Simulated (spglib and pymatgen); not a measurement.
## Rb2Zr3OF12: one structure

An unreduced description of a crystal follows.

```
Rb2Zr3OF12
1.0
    3.34893     5.36305    -4.67247
   -7.67159     5.32391    -6.00196
   -0.92969     1.49382     7.66249
F O Rb Zr
24 2 4 6
Direct
  0.90969   0.79239   0.12485
  0.35129   0.01569   0.87925
  0.96869   0.00789   0.77005
  0.61389   0.79239   0.47695
  0.90989   0.41259   0.82885
  0.61369   0.17219   0.56055
  0.55489   0.57689   0.84765
  0.26179   0.79239   0.12485
  0.61389   0.79239   0.82905
  0.61369   0.17219   0.12505
  0.17229   0.56909   0.07465
  0.55489   0.57689   0.18385
  0.66409   0.56909   0.56645
  0.35129   0.01569   0.38745
  0.90969   0.79239   0.47695
  0.89109   0.57689   0.18385
  0.34539   0.41259   0.82885
  0.96869   0.00789   0.10625
  0.63249   0.00789   0.77005
  0.17819   0.17219   0.12505
  0.17229   0.56909   0.56645
  0.85949   0.01569   0.38745
  0.90989   0.41259   0.39335
  0.26179   0.79239   0.82905
  0.97519   0.65219   0.76355
  0.54839   0.93259   0.19035
  0.26179   0.79239   0.47695
  0.39979   0.37839   0.33895
  0.12379   0.20639   0.61495
  0.76179   0.29239   0.97695
  0.68604   0.97299   0.05270
  0.23269   0.97299   0.05270
  0.83754   0.61179   0.44785
  0.83754   0.61179   0.90120
  0.29089   0.61179   0.90120
  0.68604   0.97299   0.50605
```

**Question.** Determine the space group and list the independent atoms.

**Answer.** Trigonal, point group -3m, Pearson symbol hR36; the primitive cell holds 36 atoms. Sites, in one of the equivalent choices of origin:

Space group R-3m, hexagonal axes (No. 166); a = b = 7.862 Å, c = 30.390 Å, α = β = 90.00°, γ = 120.00°

```
atom  site  symmetry       x       y       z
----  ----  --------  ------  ------  ------
Rb      3a       -3m  0.0000  0.0000  0.0000
Rb      3b       -3m  0.0000  0.0000  0.5000
Rb      6c        3m  0.0000  0.0000  0.1380
Zr     18h        .m  0.5155  0.0311  0.0602
O       6c        3m  0.0000  0.0000  0.2866
F      18h        .m  0.2213  0.4425  0.0718
F      18h        .m  0.3279  0.1639  0.0744
F      18f        .2  0.0000  0.3521  0.0000
F      18h        .m  0.1452  0.2903  0.2067
```

The structure is the DFT-relaxed one (GGA, GGA+U or r2SCAN) of Materials Project entry mp-17085. By spglib and pymatgen, symprec 0.01 Å.
